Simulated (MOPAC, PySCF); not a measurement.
Series formyl-X, proton added: substituent effects on one reactive site. Gas-phase values, no solvent. One relaxed conformer stands for each flexible species; it need not be the lowest. The site is fixed along the series; a substituent can offer a better one. Strings in code marks are SMILES.

Quantity: vertical ionisation energy (energy after one electron is removed minus that of the parent at the parent's geometry), in eV.

Level 1: TPSSh-D3(BJ)/def2-TZVP (PySCF)
Level 2: minus the HOMO energy of HF/3-21G // TPSSh-D3(BJ)/def2-TZVP (PySCF)
Level 3: minus the HOMO energy of HF/6-31G* // TPSSh-D3(BJ)/def2-TZVP (PySCF)
Level 4: minus the HOMO energy of PM6 // TPSSh-D3(BJ)/def2-TZVP (MOPAC)

```
species                                   level 2  level 3  level 4
----------------------------------------  -------  -------  -------
`[H]/[O+]=C\C=O` (O–C–C–O torsion 180°)     19.17    19.11    16.41
`[H]/[O+]=C\C#C`                            18.14    17.85    17.67
`[H]/[O+]=C\[SeH]` (O–C–Se–H torsion 0°)    16.87    16.76    14.94
`[H]/[O+]=C/SC` (C–S–C–O torsion 0°)        16.83    16.72    15.29
`[H]/[O+]=C/C=C` (C–C–C–O torsion 180°)     16.95    16.82    16.85
`[H]/[O+]=C\[SiH3]`                         19.09    19.04    16.43
`[H]/[O+]=[CH]\[GeH3]`                      18.59    18.59    17.05
```

Q: What does level 1 give for each?

A: 
- `[H]/[O+]=C\C=O` (O–C–C–O torsion 180°): 17.15
- `[H]/[O+]=C\C#C`: 17.59
- `[H]/[O+]=C\[SeH]` (O–C–Se–H torsion 0°): 16.79
- `[H]/[O+]=C/SC` (C–S–C–O torsion 0°): 16.32
- `[H]/[O+]=C/C=C` (C–C–C–O torsion 180°): 16.96
- `[H]/[O+]=C\[SiH3]`: 17.93
- `[H]/[O+]=[CH]\[GeH3]`: 17.57
